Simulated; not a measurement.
## W(110) / 1 layer Ta(110) / W(110): resistance against film thickness

Wanted: interface resistance and thickness dependence for W(110) / 1 layer Ta(110) / W(110).

Method: plane-wave DFT, PBE, PAW files; ballistic transport by layer matching (Landauer), zero bias; PAW set soft_1.

This is a report of a sequence of runs, with most program output left out.

## 1. The structure

The cell holds 10 atoms: 9 W and 1 Ta. Cell: a = 2.741 Å, b = 2.741 Å, c = 22.684 Å, α = 90.0°, β = 90.0°, γ = 109.5°. It derives from W and Ta. Regions: lead, 9 atoms (9 W); films, 1 atom (1 Ta). The structure is stacked along c, and the current runs across the ab planes.

## 2. With 1 layer

The film is laid into the lead at the lead's in-plane lattice, and the cell closes on the lead's own image. The mesh across the current, 28×28, is finer than the density's, because channels open and close sharply across the zone. Energies from -1 to 1 eV in steps of 0.036 eV cover the slope of the Fermi function at 300 K, so the program can form a conductance.

File input.yaml:

```yaml
crystal:
  lattice:
    - [1.5824, -2.2378515411, 0.0]
    - [1.5824, 2.2378515411, 0.0]
    - [0.0, 0.0, 22.6836536326]
  atoms:
    - { symbol: W, position: [0.0, 0.0, 0.049327405] }
    - { symbol: W, position: [0.5, 0.5, 0.1479822151] }
    - { symbol: W, position: [0.0, 0.0, 0.2466370252] }
    - { symbol: W, position: [0.5, 0.5, 0.3452918353] }
    - { symbol: Ta, position: [0.0, 0.0, 0.450672595] }
    - { symbol: W, position: [0.5, 0.5, 0.5560533546] }
    - { symbol: W, position: [0.0, 0.0, 0.6547081647] }
    - { symbol: W, position: [0.5, 0.5, 0.7533629748] }
    - { symbol: W, position: [0.0, 0.0, 0.8520177849] }
    - { symbol: W, position: [0.5, 0.5, 0.950672595] }
kpoints:
  mp_grid: { grid: [14, 14, 2] }
hamiltonian:
  xc: pbe
  pseudopotentials: { kind: paw, paw: { folder: soft_1 } }
scf:
  occupations: { method: fermi_dirac, width: 0.1 }
output:
  transmission: { leads: [[0, 1]], kmesh: [28, 28], e_range: [-1.0, 1.0], de: 0.036 }
  write_potential: true
  write_density: true
  volumetric_format: npy
  elf: true
```

Run with:

```sh
dft run input.yaml --threads 4 --pin off --max-ram 15360MiB --backend cpu --events-out ev --progress --plain --runs-dir out
```

Run time: 3.7 min. Hardware: 4 threads of Intel Xeon Platinum 8259CL at 2.50GHz (Skylake/Cascade Lake), shared host; peak memory 1.3 GiB; 14 min of CPU time.

Numbers from this step:

* free energy: -103406.7401 eV
* energy at zero smearing: -103406.6702 eV
* Fermi energy: 21.95 eV
* cell area: 7.082 Å²
* step of the lead's potential: 3.8 meV
* ballistic conductance of the lead: 9.17e14 S/m²
* estimated errors of the lead's conductance: 0, 8.4, 0.1 % (band edges, k-mesh, distance from neutral)
* lead conductance per cell: 0.8383 G₀
* conductance of the junction: 5.47e14 S/m²
* junction conductance per cell: 0.4998 G₀
* estimated errors of the junction's conductance: 0.1, 0, 8.5, 1, 0 % (energy step, band edges, k-mesh, leads' steps, distance from neutral)
* area resistance that the stack adds (contact term taken off, spin by spin): 0.7384 fΩ m²

Per spin. Transmission, zone mean against energy, zero at the Fermi level:

```tsv
energy (eV)	transmission, zone mean
-1.000	0.644
-0.964	0.642
-0.892	0.631
-0.856	0.625
-0.784	0.602
-0.748	0.569
-0.676	0.557
-0.640	0.549
-0.568	0.541
-0.532	0.542
-0.460	0.538
-0.424	0.536
-0.352	0.515
-0.316	0.505
-0.244	0.475
-0.208	0.474
-0.136	0.491
-0.100	0.497
-0.028	0.497
0.008	0.501
0.080	0.506
0.116	0.510
0.188	0.508
0.224	0.513
0.296	0.520
0.332	0.537
0.404	0.568
0.440	0.569
0.512	0.605
0.548	0.631
0.620	0.656
0.656	0.670
0.728	0.708
0.764	0.736
0.836	0.763
0.872	0.780
0.944	0.816
0.980	0.836
```

Per spin. The open channels, zone mean, lead by energy, zero at the Fermi level:

```tsv
energy (eV)	open channels, zone mean, lead
-1.000	0.857
-0.892	0.870
-0.820	0.860
-0.712	0.760
-0.640	0.763
-0.532	0.788
-0.424	0.788
-0.352	0.75
-0.244	0.704
-0.136	0.763
-0.064	0.793
0.008	0.837
0.044	0.872
0.116	0.941
0.224	1.05
0.332	1.08
0.404	1.17
0.512	1.30
0.620	1.35
0.692	1.34
0.800	1.40
0.872	1.46
0.980	1.58
```

Transmission over k1 and k2. At 0.0080 eV from the Fermi level.

Ten even steps from '0' (0.00) to '9' (1.85), each cell a mean:
```
9875555000000689700000555579
7644455000000034300000555557
5554445000000000000000555555
5554445410000000001210455555
3333356562000000003541033333
0000035897200000014542300000
0000002698610000014554420000
0000000046420344445433210000
1000000001122355454100000012
6400000000223567644000000068
9940000000436666744000000069
8970000000447765332000000006
1430000001454654121100000000
0000002333555443123530000000
0000024555411000016884100000
0000014345410000003899520000
2222220145300000000375652222
5555553023100000000025644555
5555555000000000000000544455
6655555000001220000000554446
9975555000006984000000555568
9985555000003999200000555589
```
Columns: k1 (b1) from -0.5 to 0.464; rows upwards: k2 (b2) from -0.5 to 0.464.

Open channels over k1 and k2. At 0.0080 eV from the Fermi level.

Ten even steps from '_' (0.00) to '@' (3.71), each cell a mean:
```
++++==::::::++____________==++++++__________::::::::==++
====::::::::++______________------__________::::::::::==
::::::::::::--______________________________::::::::::::
::::::::::####====__________________::::::::::::::::::::
..------..####++++++..____________::::::::::::::........
::________++++++**++++::__________::::::::::::::________
..________..++++**@@####..........====::::::::::________
______________==++%%%%##::::::::::::==++::::::::________
..______________--****::::------::::::==......______....
++--______________::::::==++++++==::::::____________++++
++++==____________::::::++++++++++::::::____________++++
++++++____________::::::==++++++==::::::______________==
------______......--::::::======::::====::______________
__________..::::::++==::::::::::::**%%%%++--____________
__________::::::::--++==::::::::::####@@++++==__________
--________::::::::::::::__________--++++##++++++________
..........::::::::::::::____________::++++++****..::::::
::::::::::::::::::::::________________..++++%%%%::------
::::::::::::::______________________________----::::::::
----::::::::::__________......______________++::::::::--
++++==::::::::__________++++++--____________++::::::==++
@@++++::::::::__==______++++++++==______==__--::::::++++
```
Columns: k1 (b1) from -0.5 to 0.464; rows upwards: k2 (b2) from -0.5 to 0.464.

ELF in the ca plane at fractional y = 0.000, with atoms of W and Ta within 0.2 Å of it. It is the smooth field of the valence electrons, not physical close to the nuclei.

Ten even steps from '0' (0.14) to '9' (0.74), each cell a mean:
```
47624434533855833543541595692254344258476244
87324433431588514433452179940353334226873244
43235433452233225433454124312553335422432454
33455433455333455433456422235654345543334554
22245433454222245433455212213554335532223454
75225433441366314433452148721453335314752244
78524433432778723433441398871354344248785244
05724544534822843544541680392254444267067245
```
Columns run along c (16.0 Å, from fractional 0.05 to 0.75 of the cell), rows up along a (2.7 Å). Atoms in or near the plane, at fractional coordinates: W at (0.05, 0.00), W at (0.25, 0.00), Ta at (0.45, 0.00), W at (0.65, 0.00).

Valence density in the ca plane at fractional y = 0.000, with atoms of W and Ta within 0.2 Å of it. It is the smooth field of the valence electrons, not physical close to the nuclei.

Ten even steps from '0' (0.2 e/Å³) to '9' (5.6 e/Å³), each cell a mean:
```
98300000001699610000000167740000000028983000
64100000000255200000000035410000000013641000
11000000000011000000000001100000000000100000
00000000000000000000000000000000000000000000
00000000000000000000000000000000000000000000
32000000000133100000000013200000000002320000
97200000000488400000000157730000000026972000
99400000001799710000000276750000000039994000
```
Columns run along c (16.0 Å, from fractional 0.05 to 0.75 of the cell), rows up along a (2.7 Å). Atoms in or near the plane, at fractional coordinates: W at (0.05, 0.00), W at (0.25, 0.00), Ta at (0.45, 0.00), W at (0.65, 0.00).

Electrostatic potential energy in the ca plane at fractional y = 0.000, with atoms of W and Ta within 0.2 Å of it. With pseudopotentials it is smooth inside the atoms' cores, unlike the true potential.

Values in eV, 5 rows by 16 columns, each cell a mean:
```
-20  16  21  15 -21  -3  22  22   2 -23  12  22  20 -13 -15  20
  4  21  19  20   4  14  20  21  17   4  20  20  21   9   8  21
 16  22  18  22  16  20  20  20  21  16  22  19  21  18  18  21
 -7  19  20  19  -8   8  21  21  12  -8  18  20  21   0  -2  21
-22  15  22  13 -22  -6  22  22  -1 -25  10  22  20 -16 -18  19
```
Columns run along c (16.0 Å, from fractional 0.05 to 0.75 of the cell; values clipped at the 3rd and 97th percentile), rows up along a (2.7 Å). Atoms in or near the plane, at fractional coordinates: W at (0.05, 0.00), W at (0.25, 0.00), Ta at (0.45, 0.00), W at (0.65, 0.00).

The lead's potential steps by 3.8 meV from period to period, small in itself. The program estimates the junction's conductance to 8.5 % from the k-mesh, 0 % from the leads' distance from neutral and 1 % from their steps.

By hand: 1/G − 1/G_lead = 1/0.5468 − 1/0.9171 = 0.738 fΩ m² with G in 10¹⁵ S/m².

## 3. With 3 layers, k-mesh 14×14×1, film layers 3

The stack now holds 3 film layers; the k-mesh follows the cell, and the energies span -0.27 to 0.27 eV.

System of this step: W(110) / 3 layers Ta(110) / W(110). The cell holds 12 atoms: 9 W and 3 Ta. Cell: a = 2.741 Å, b = 2.741 Å, c = 27.770 Å, α = 90.0°, β = 90.0°, γ = 109.5°. It derives from W and Ta. Regions: lead, 9 atoms (9 W); films, 3 atoms (3 Ta). The structure is stacked along c, and the current runs across the ab planes.

File input.yaml:

```yaml
crystal:
  lattice:
    - [1.5824, -2.2378515411, 0.0]
    - [1.5824, 2.2378515411, 0.0]
    - [0.0, 0.0, 27.7696331579]
  atoms:
    - { symbol: W, position: [0.0, 0.0, 0.0402931419] }
    - { symbol: W, position: [0.5, 0.5, 0.1208794258] }
    - { symbol: W, position: [0.0, 0.0, 0.2014657097] }
    - { symbol: W, position: [0.5, 0.5, 0.2820519936] }
    - { symbol: Ta, position: [0.0, 0.0, 0.3681323764] }
    - { symbol: Ta, position: [0.5, 0.5, 0.4597068581] }
    - { symbol: Ta, position: [0.0, 0.0, 0.5512813397] }
    - { symbol: W, position: [0.5, 0.5, 0.6373617225] }
    - { symbol: W, position: [0.0, 0.0, 0.7179480064] }
    - { symbol: W, position: [0.5, 0.5, 0.7985342903] }
    - { symbol: W, position: [0.0, 0.0, 0.8791205742] }
    - { symbol: W, position: [0.5, 0.5, 0.9597068581] }
kpoints:
  mp_grid: { grid: [14, 14, 1] }
hamiltonian:
  xc: pbe
  pseudopotentials: { kind: paw, paw: { folder: soft_1 } }
scf:
  occupations: { method: fermi_dirac, width: 0.1 }
output:
  transmission:
    leads: [[0, 1]]
    kmesh: [28, 28]
    e_range: [-0.27, 0.27]
    de: 0.036
  write_potential: true
  write_density: true
  volumetric_format: npy
```

The job ended after 2.3 min (4 threads; peak memory 1.2 GiB).

Numbers from this step:

| Item | Value |
| --- | --- |
| free energy | -123273.0608 eV |
| energy at zero smearing | -123272.9475 eV |
| Fermi energy | 21.30 eV |
| step of the lead's potential | 6.5 meV |
| ballistic conductance of the lead | 9.10e14 S/m² |
| estimated errors of the lead's conductance | 0, 8.4, 0.9 % (band edges, k-mesh, distance from neutral) |
| lead conductance per cell | 0.8314 G₀ |
| conductance of the junction | 4.30e14 S/m² |
| junction conductance per cell | 0.3934 G₀ |
| estimated errors of the junction's conductance | 0.1, 0, 11.1, 2.8, 0.5 % (energy step, band edges, k-mesh, leads' steps, distance from neutral) |
| area resistance that the stack adds (contact term taken off, spin by spin) | 1.224 fΩ m² |

Per spin. Transmission, zone mean against energy, zero at the Fermi level:

```tsv
energy (eV)	transmission, zone mean
-0.270	0.391
-0.234	0.373
-0.198	0.366
-0.162	0.364
-0.126	0.376
-0.090	0.380
-0.054	0.378
-0.018	0.388
0.018	0.400
0.054	0.406
0.090	0.412
0.126	0.406
0.162	0.397
0.198	0.387
0.234	0.375
0.270	0.371
```

The conductance of the junction is 4.3e14 S/m², 21 % under the 5.5e14 S/m² of the last finished run.

## 4. With 5 layers, k-mesh 14×14×1, film layers 5

The stack now holds 5 film layers; the k-mesh follows the cell, and the energies span -0.27 to 0.27 eV.

System of this step: W(110) / 5 layers Ta(110) / W(110). The cell holds 14 atoms: 9 W and 5 Ta. Its edges and angles: a = 2.741 Å, b = 2.741 Å, c = 32.856 Å, α = 90.0°, β = 90.0°, γ = 109.5°. It derives from W and Ta. Regions: lead, 9 atoms (9 W); films, 5 atoms (5 Ta). The structure is stacked along c, and the current runs across the ab planes.

input.yaml, the sections that differ from step 3:

```yaml
crystal:
  lattice:
    - [1.5824, -2.2378515411, 0.0]
    - [1.5824, 2.2378515411, 0.0]
    - [0.0, 0.0, 32.8556126832]
  atoms:
    - { symbol: W, position: [0.0, 0.0, 0.0340558486] }
    - { symbol: W, position: [0.5, 0.5, 0.1021675457] }
    - { symbol: W, position: [0.0, 0.0, 0.1702792429] }
    - { symbol: W, position: [0.5, 0.5, 0.2383909401] }
    - { symbol: Ta, position: [0.0, 0.0, 0.3111462612] }
    - { symbol: Ta, position: [0.5, 0.5, 0.3885452063] }
    - { symbol: Ta, position: [0.0, 0.0, 0.4659441514] }
    - { symbol: Ta, position: [0.5, 0.5, 0.5433430965] }
    - { symbol: Ta, position: [0.0, 0.0, 0.6207420416] }
    - { symbol: W, position: [0.5, 0.5, 0.6934973628] }
    - { symbol: W, position: [0.0, 0.0, 0.7616090599] }
    - { symbol: W, position: [0.5, 0.5, 0.8297207571] }
    - { symbol: W, position: [0.0, 0.0, 0.8978324543] }
    - { symbol: W, position: [0.5, 0.5, 0.9659441514] }
# kpoints, hamiltonian, scf, output: as in step 3
```

Wall time 2.5 min (4 threads); peak memory 1.5 GiB; 9 min of CPU time.

Numbers from this step:

| Quantity | Value |
| --- | --- |
| free energy | -143139.3885 eV |
| energy at zero smearing | -143139.2295 eV |
| Fermi energy | 20.88 eV |
| step of the lead's potential | 7.4 meV |
| ballistic conductance of the lead | 9.15e14 S/m² |
| estimated errors of the lead's conductance | 0, 8.4, 0.2 % (band edges, k-mesh, distance from neutral) |
| lead conductance per cell | 0.8367 G₀ |
| conductance of the junction | 4.28e14 S/m² |
| junction conductance per cell | 0.3915 G₀ |
| estimated errors of the junction's conductance | 0.1, 0.1, 11.7, 5, 0.1 % (energy step, band edges, k-mesh, leads' steps, distance from neutral) |
| area resistance that the stack adds (contact term taken off, spin by spin) | 1.243 fΩ m² |

Per spin. Transmission, zone mean against energy, zero at the Fermi level:

```tsv
energy (eV)	transmission, zone mean
-0.270	0.371
-0.234	0.349
-0.198	0.338
-0.162	0.346
-0.126	0.360
-0.090	0.369
-0.054	0.380
-0.018	0.387
0.018	0.402
0.054	0.396
0.090	0.395
0.126	0.380
0.162	0.380
0.198	0.359
0.234	0.360
0.270	0.353
```

The conductance of the junction is 4.3e14 S/m², 0.51 % under the 4.3e14 S/m² of the last finished run, within the error estimates, leads' steps apart, of 11 and 12 %.

## 5. With 7 layers, k-mesh 14×14×1, film layers 7

The stack now holds 7 film layers; the k-mesh follows the cell, and the energies span -0.27 to 0.27 eV.

System of this step: W(110) / 7 layers Ta(110) / W(110). The cell holds 16 atoms: 9 W and 7 Ta. Cell: a = 2.741 Å, b = 2.741 Å, c = 37.942 Å, α = 90.0°, β = 90.0°, γ = 109.5°. It derives from W and Ta. Regions: lead, 9 atoms (9 W); films, 7 atoms (7 Ta). The structure is stacked along c, and the current runs across the ab planes.

input.yaml, the sections that differ from step 4:

```yaml
crystal:
  lattice:
    - [1.5824, -2.2378515411, 0.0]
    - [1.5824, 2.2378515411, 0.0]
    - [0.0, 0.0, 37.9415922085]
  atoms:
    - { symbol: W, position: [0.0, 0.0, 0.0294907437] }
    - { symbol: W, position: [0.5, 0.5, 0.088472231] }
    - { symbol: W, position: [0.0, 0.0, 0.1474537184] }
    - { symbol: W, position: [0.5, 0.5, 0.2064352057] }
    - { symbol: Ta, position: [0.0, 0.0, 0.2694378504] }
    - { symbol: Ta, position: [0.5, 0.5, 0.3364616524] }
    - { symbol: Ta, position: [0.0, 0.0, 0.4034854544] }
    - { symbol: Ta, position: [0.5, 0.5, 0.4705092563] }
    - { symbol: Ta, position: [0.0, 0.0, 0.5375330583] }
    - { symbol: Ta, position: [0.5, 0.5, 0.6045568603] }
    - { symbol: Ta, position: [0.0, 0.0, 0.6715806622] }
    - { symbol: W, position: [0.5, 0.5, 0.7345833069] }
    - { symbol: W, position: [0.0, 0.0, 0.7935647943] }
    - { symbol: W, position: [0.5, 0.5, 0.8525462816] }
    - { symbol: W, position: [0.0, 0.0, 0.911527769] }
    - { symbol: W, position: [0.5, 0.5, 0.9705092563] }
# kpoints, hamiltonian, scf, output: as in step 4
```

Run time: 2.5 min. Hardware: 4 threads; peak memory 1.9 GiB; 8.6 min of CPU time.

This step gave:

- free energy: -163005.7233 eV
- energy at zero smearing: -163005.5224 eV
- Fermi energy: 20.57 eV
- step of the lead's potential: 6.9 meV
- ballistic conductance of the lead: 9.17e14 S/m²
- estimated errors of the lead's conductance: 0, 8.4, 0 % (band edges, k-mesh, distance from neutral)
- lead conductance per cell: 0.8386 G₀
- conductance of the junction: 4.15e14 S/m²
- junction conductance per cell: 0.3794 G₀
- estimated errors of the junction's conductance: 0.2, 0, 11.3, 5.6, 0 % (energy step, band edges, k-mesh, leads' steps, distance from neutral)
- area resistance that the stack adds (contact term taken off, spin by spin): 1.319 fΩ m²

Per spin. Table of transmission, zone mean by energy, zero at the Fermi level:

```tsv
energy (eV)	transmission, zone mean
-0.270	0.322
-0.234	0.337
-0.198	0.335
-0.162	0.346
-0.126	0.369
-0.090	0.368
-0.054	0.370
-0.018	0.385
0.018	0.382
0.054	0.369
0.090	0.368
0.126	0.378
0.162	0.373
0.198	0.355
0.234	0.371
0.270	0.347
```

The conductance of the junction is 4.2e14 S/m², 3.1 % under the 4.3e14 S/m² of the last finished run, within the error estimates, leads' steps apart, of 12 and 11 %.

(Part 1 of 2 ends here.)

[Logs are printed without paths, hosts, clocks, repeated set-up lines and the standing remarks that a program may print on its own settings, such as how far it seeks lower states.]

[Hosts, paths, dates, database ids (printed as entryN), source tags and the programs' standing remarks are cut or masked in the printed files.]
